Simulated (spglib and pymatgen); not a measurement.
# NdMgNi4H7 structure problem

```yaml
crystal:
  lattice:
    - [0.00000, 3.82873, 3.82873]
    - [3.82873, 0.00000, 3.82873]
    - [3.82873, 3.82873, 0.00000]
  atoms:
    - { symbol: Nd, position: [0.00000, 0.00000, 0.00000] }
    - { symbol: Mg, position: [0.25000, 0.25000, 0.25000] }
    - { symbol: Ni, position: [0.62331, 0.13007, 0.62331] }
    - { symbol: Ni, position: [0.62331, 0.62331, 0.13007] }
    - { symbol: Ni, position: [0.62331, 0.62331, 0.62331] }
    - { symbol: Ni, position: [0.13007, 0.62331, 0.62331] }
    - { symbol: H, position: [0.50800, 0.50800, 0.99200] }
    - { symbol: H, position: [0.99200, 0.50800, 0.50800] }
    - { symbol: H, position: [0.99200, 0.99200, 0.50800] }
    - { symbol: H, position: [0.50800, 0.99200, 0.99200] }
    - { symbol: H, position: [0.99200, 0.50800, 0.99200] }
    - { symbol: H, position: [0.50800, 0.99200, 0.50800] }
    - { symbol: H, position: [0.50000, 0.50000, 0.50000] }
```

**Question.** Compute the reciprocal basis b1, b2, b3 (a_i·b_j = 2π δ_ij).

**Answer.** rows in 1/Å:
```
-0.8205   0.8205   0.8205
 0.8205  -0.8205   0.8205
 0.8205   0.8205  -0.8205
```

Zone volume 2.210 Å⁻³.

**Question.** How many irreducible k-points remain of a Γ-centred 10×10×10 mesh, with time reversal?

**Answer.** 47 of 1000.

Coordinates from mp-1104718 of the Materials Project (computed, not measured). Analysis: spglib and pymatgen, 0.01 Å.
